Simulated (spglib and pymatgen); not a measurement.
# KBaPSe₄ in Pnma

Space group Pnma (No. 62); a = 12.7145 Å, b = 7.1202 Å, c = 10.3159 Å, α = 90.00°, β = 90.00°, γ = 90.00°

```
atom  site  symmetry       x       y       z
----  ----  --------  ------  ------  ------
K       4c       .m.  0.1304  0.2500  0.3334
Ba      4c       .m.  0.1421  0.2500  0.8807
P       4c       .m.  0.1735  0.7500  0.1043
Se      4c       .m.  0.4238  0.2500  0.4243
Se      4c       .m.  0.0805  0.7500  0.2868
Se      8d         1  0.2770  0.0014  0.1060
```

**Question.** Generate every atomic position in the conventional cell.

**Answer.** 28 atoms, in fractional coordinates:

```csv
atom,x,y,z
K,0.1304,0.2500,0.3333
K,0.3696,0.7500,0.8333
K,0.6304,0.2500,0.1667
K,0.8696,0.7500,0.6667
Ba,0.1421,0.2500,0.8807
Ba,0.3579,0.7500,0.3807
Ba,0.6421,0.2500,0.6193
Ba,0.8579,0.7500,0.1193
P,0.1735,0.7500,0.1043
P,0.3265,0.2500,0.6043
P,0.6735,0.7500,0.3957
P,0.8265,0.2500,0.8957
Se,0.0762,0.7500,0.9243
Se,0.4238,0.2500,0.4243
Se,0.5762,0.7500,0.5757
Se,0.9238,0.2500,0.0757
Se,0.0805,0.7500,0.2868
Se,0.4195,0.2500,0.7868
Se,0.5805,0.7500,0.2132
Se,0.9195,0.2500,0.7132
Se,0.2230,0.5014,0.6060
Se,0.2230,0.9986,0.6060
Se,0.2770,0.0014,0.1060
Se,0.2770,0.4986,0.1060
Se,0.7230,0.5014,0.8940
Se,0.7230,0.9986,0.8940
Se,0.7770,0.0014,0.3940
Se,0.7770,0.4986,0.3940
```

Structure: Materials Project mp-18156, relaxed with DFT. Analysis: spglib and pymatgen, 0.01 Å.
